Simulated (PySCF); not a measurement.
Gas-phase reaction: C4H8 (isobutene) + 2 C3H8 ⇌ 2 CH3C(CH3)2CH3

Method: PySCF energies plus ideal-gas RRHO corrections (1 bar). 'Table' is the NASA 1993 thermochemical table (part measured, part estimated). † marks an energy on the PBE0/def2-TZVP geometry and frequencies; other levels use their own. MP2 freezes the core. 6-31G* has spherical d functions here. All species are closed-shell singlets. B3LYP is the form with VWN-RPA correlation. MP2 isn't extrapolated to the basis-set limit. The table's entry may be an old estimate for CH3C(CH3)2CH3 (not checked at source).

```csv
level,"ΔH°(298 K), kJ"
table,-107.5
B3LYP/6-31G*,-74.0
BLYP/def2-TZVP†,(withheld)
MP2/def2-SVP†,-132.1
MP2/def2-TZVPP†,-125.8
PBE/def2-TZVP†,-77.9
PBE0/def2-SVP†,(withheld)
PBE0/def2-TZVP,(withheld)
ωB97M-V/def2-TZVP†,(withheld)
```

Question: Complete the blanks.

Answer: 
- BLYP/def2-TZVP†, ΔH°(298 K), kJ: -34.8
- PBE0/def2-SVP†, ΔH°(298 K), kJ: -104.4
- PBE0/def2-TZVP, ΔH°(298 K), kJ: -92.3
- ωB97M-V/def2-TZVP†, ΔH°(298 K), kJ: -108.2
